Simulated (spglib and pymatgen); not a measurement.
```
TmFeO3
1.0
    5.61182     0.00000     0.00000
    0.00000     7.67266     0.00000
    0.00000     0.00000     5.27252
Tm Fe O
4 4 12
Direct
  0.92839   0.75000   0.02111
  0.07161   0.25000   0.97889
  0.57161   0.25000   0.52111
  0.42839   0.75000   0.47889
  0.50000   0.50000   0.00000
  0.00000   0.50000   0.50000
  0.00000   0.00000   0.50000
  0.50000   0.00000   0.00000
  0.30800   0.43633   0.68892
  0.69200   0.56367   0.31108
  0.19200   0.56367   0.18892
  0.80800   0.43633   0.81108
  0.80800   0.06367   0.81108
  0.19200   0.93633   0.18892
  0.69200   0.93633   0.31108
  0.30800   0.06367   0.68892
  0.45108   0.25000   0.12507
  0.54892   0.75000   0.87493
  0.04892   0.75000   0.62507
  0.95108   0.25000   0.37493
```

Problem. Give the reciprocal lattice vectors (with 2π) and the volume of the Brillouin zone.

Solution. rows in 1/Å:
```
1.1196  0.0000  0.0000
0.0000  0.8189  0.0000
0.0000  0.0000  1.1917
```

Zone volume 1.093 Å⁻³.

Problem. How many irreducible k-points remain of a Γ-centred 8×6×8 mesh, with time reversal?

Solution. 100 of 384.

Coordinates from mp-20651 of the Materials Project (computed, not measured). By spglib and pymatgen, symprec 0.01 Å.
